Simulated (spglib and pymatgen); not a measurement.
## KBiF4 in Fd-3m

Space group Fd-3m, origin choice 1 (No. 227); a = b = c = 11.845 Å, α = β = γ = 90.00°

| atom | site | symmetry | x | y | z |
|---|---|---|---|---|---|
| K | 16c | .-3m | 0.1250 | 0.1250 | 0.1250 |
| Bi | 16d | .-3m | 0.6250 | 0.6250 | 0.6250 |
| F | 8a | -43m | 0.0000 | 0.0000 | 0.0000 |
| F | 48f | 2.mm | 0.0000 | 0.0000 | 0.2818 |
| F | 8b | -43m | 0.5000 | 0.5000 | 0.5000 |

Question: What layers does a cut along (001) meet, and what is the surface unit cell?

Answer: Surface mesh 8.376 Å × 8.376 Å, angle 90.0°, area 70.15 Å². The stacking repeats (up to a lateral shift) every 5.923 Å. Layers (atoms within 0.1 Å grouped), per mesh:

```tsv
layer	height (Å)	atoms	formal charge	gap to next (Å)
1	0.00	F	-1	0.38
2	0.38	F6	-6	0.38
3	0.75	F	-1	1.10
4	1.86	Bi2 K2	+8	1.10
5	2.96	F	-1	0.38
6	3.34	F6	-6	0.38
7	3.71	F	-1	1.10
8	4.82	Bi2 K2	+8	1.10
```

With formal charges K +1, Bi +3, F -1: every repeat unit of whole layers carries a dipole, Tasker type III (polar); the ideal cut needs charge compensation.

Coordinates from mp-581857 of the Materials Project (computed, not measured). By spglib and pymatgen, symprec 0.01 Å.
